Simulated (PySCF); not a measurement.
Gas-phase reaction: Cu3Cl3 + 3 BrCl = 3 CuBr + 3 Cl2

Energies from PySCF, thermal terms from the rigid-rotor harmonic-oscillator model, ideal gas at 1 bar. † marks an energy on the PBE0/def2-TZVP geometry and frequencies; other levels use their own. MP2 freezes the core. 6-31G* has spherical d functions here. All species are closed-shell singlets. Br, Cu: all electrons, no relativistic terms. MP2 isn't extrapolated to the basis-set limit.

HF/6-31G* gives ΔH°(298 K) = 552 kJ.

**Question.** What do PBE/def2-SVP, PBE0/def2-QZVP†, MP2/def2-TZVPP† give?

**Answer.** PBE/def2-SVP: 687 kJ; PBE0/def2-QZVP†: 545 kJ; MP2/def2-TZVPP†: 600 kJ. For scale, ΔH°(298 K) is 552 kJ at this level, 564 kJ at ωB97M-V/def2-TZVP†, and runs from 357 to 815 kJ over the 19 levels computed († marks an energy on the PBE0/def2-TZVP geometry).
